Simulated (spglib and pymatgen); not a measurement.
# Dy₂CuGe₆ in Amm2

```cif
data_Cu2Dy4Ge12
_chemical_formula_sum 'Dy4 Cu2 Ge12'
_space_group_name_H-M_alt 'Amm2'
_space_group_IT_number 38
_space_group_name_Hall 'A 2 -2'
_cell_length_a 4.07883
_cell_length_b 4.05283
_cell_length_c 21.38991
_cell_angle_alpha 90.000
_cell_angle_beta 90.000
_cell_angle_gamma 90.000
loop_
_atom_site_label
_atom_site_type_symbol
_atom_site_symmetry_multiplicity
_atom_site_Wyckoff_symbol
_atom_site_fract_x
_atom_site_fract_y
_atom_site_fract_z
_atom_site_occupancy
Dy1 Dy 2 a 0.00000 0.00000 0.99541 1
Dy2 Dy 2 a 0.00000 0.00000 0.33067 1
Cu1 Cu 2 b 0.50000 0.50000 0.27587 1
Ge1 Ge 2 a 0.00000 0.00000 0.71476 1
Ge2 Ge 2 a 0.00000 0.00000 0.59834 1
Ge3 Ge 2 b 0.50000 0.50000 0.95682 1
Ge4 Ge 2 b 0.50000 0.50000 0.38443 1
Ge5 Ge 2 b 0.50000 0.50000 0.59773 1
Ge6 Ge 2 b 0.50000 0.50000 0.71498 1
```

Question: What layers does a cut along (001) meet, and what is the surface unit cell?

Answer: Surface mesh 4.053 Å × 4.079 Å, angle 90.0°, area 16.53 Å². The stacking repeats (up to a lateral shift) every 10.695 Å. Layers (atoms within 0.1 Å grouped), per mesh:

```tsv
layer	height (Å)	atoms	gap to next (Å)
1	0.00	Ge2	1.30
2	1.31	Cu	1.17
3	2.48	Dy	1.15
4	3.63	Ge	1.55
5	5.18	Ge	0.83
6	6.00	Dy	2.20
7	8.20	Ge2	2.50
```

The structure is the DFT-relaxed one (GGA, GGA+U or r2SCAN) of Materials Project entry mp-1095027. By spglib and pymatgen, symprec 0.01 Å.
